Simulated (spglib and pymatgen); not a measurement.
**Sm(BRu)2: a form to analyse**

Sm(BRu)2: orthorhombic, a = 6.5512 Å, b = 9.0279 Å, c = 9.8737 Å, α = 90.00°, β = 90.00°, γ = 90.00°.

Task: Compute d for (312) and (310) and their interplanar angle.

Result: d(312) = 1.950 Å, d(310) = 2.123 Å, angle between normals 23.3°; both lie in the zone [-1 3 0].

Task: Compute d for (313) and (-1 3 3) and their interplanar angle.

Result: d(313) = 1.784 Å, d(-1 3 3) = 2.103 Å, angle between normals 77.2°; both lie in the zone [-3 -6 5].

Task: Give the spacings of the planes (122) and (3 -2 1) and the angle between them.

Result: d(122) = 2.969 Å, d(3 -2 1) = 1.928 Å, angle between normals 76.3°; both lie in the zone [6 5 -8].

Structure: Materials Project mp-978771, relaxed with DFT. By spglib and pymatgen, symprec 0.01 Å.
